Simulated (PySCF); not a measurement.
(Z)-4-aminobut-2-enenitrile (C₄H₆N₂), SMILES N#C/C=C\CN.

The structure is a stationary point at B3LYP-D3(BJ)/def2-SVP. The values are those of a single conformer.

Level of theory: B3LYP-D3(BJ)/def2-SVP in PySCF.

Frequencies are harmonic and unscaled.

Question: List the normal modes with their intensities. (An estimate is asked for; the answer gives what the named calculation found.)

Answer: 
```
mode  ν (cm⁻¹)  IR (km/mol)  moving atoms (share of kinetic energy)
----  --------  -----------  --------------------------------------
1           66          4.4                  N 46 %, H 28 %, C 25 %
2          144          8.1                  N 50 %, C 33 %, H 16 %
3          230         15.8                  C 43 %, H 36 %, N 21 %
4          293         37.3                   H 72 %, C 18 %, N 9 %
5          358          0.4                  C 62 %, H 24 %, N 14 %
6          422         13.1                  C 54 %, N 26 %, H 20 %
7          568          4.3                  C 63 %, H 26 %, N 10 %
8          686          1.3                  C 73 %, H 15 %, N 12 %
9          762         28.1                          H 61 %, C 36 %
10         824        149.8                          H 78 %, N 16 %
11         889          5.3                          C 52 %, H 43 %
12         947          0.8                  C 43 %, H 39 %, N 18 %
13        1010          1.0                          H 78 %, C 22 %
14        1075         16.2                  C 53 %, H 26 %, N 21 %
15        1114          5.9                  H 48 %, C 36 %, N 16 %
16        1162         10.4                          H 79 %, C 17 %
17        1222          0.7                          H 83 %, C 15 %
18        1323          4.1                          H 82 %, C 12 %
19        1364          4.3                          H 73 %, C 24 %
20        1430         16.4                          H 59 %, C 39 %
21        1469          3.0                                  H 92 %
22        1637         19.6                                  H 91 %
23        1700          8.7                                  C 93 %
24        2352         19.1                          C 62 %, N 38 %
25        2980         32.3                                  H 94 %
26        3032         14.5                           H 91 %, C 9 %
27        3170          1.4                                  H 92 %
28        3187          2.4                           H 91 %, C 9 %
29        3497          0.9                                  H 96 %
30        3576          2.6                           H 92 %, N 8 %
```
